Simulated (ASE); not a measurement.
Total g(r) from a molecular-dynamics run. Level of theory: the machine-learned potential CHGNet 0.3.0 (ASE).

| r (Å) | g(r) |
|---|---|
| 1.02 | 0.00 |
| 1.14 | 0.00 |
| 1.26 | 0.00 |
| 1.38 | 0.00 |
| 1.50 | 0.00 |
| 1.62 | 0.00 |
| 1.74 | 0.04 |
| 1.86 | 1.13 |
| 1.98 | 1.50 |
| 2.10 | 0.70 |
| 2.22 | 0.61 |
| 2.34 | 0.98 |
| 2.46 | 1.33 |
| 2.58 | 1.48 |
| 2.70 | 1.28 |
| 2.82 | 1.00 |
| 2.94 | 0.93 |
| 3.06 | 0.98 |
| 3.18 | 0.93 |
| 3.30 | 0.88 |
| 3.42 | 0.93 |
| 3.54 | 1.04 |
| 3.66 | 1.08 |
| 3.78 | 1.10 |
| 3.90 | 1.08 |
| 4.02 | 1.08 |
| 4.14 | 1.09 |

Question: Which system gave this curve?
A. Si (diamond structure), crystal, 1193 K
B. SnO2 (P4_2/mnm), crystal, 304 K
C. NiAl (CsCl type), crystal, 307 K
D. KNaLaTaO5 (P4/nmm; database structure, perhaps hypothetical), crystal, 799 K

Answer: D, KNaLaTaO5 (P4/nmm; database structure, perhaps hypothetical), crystal, 799 K
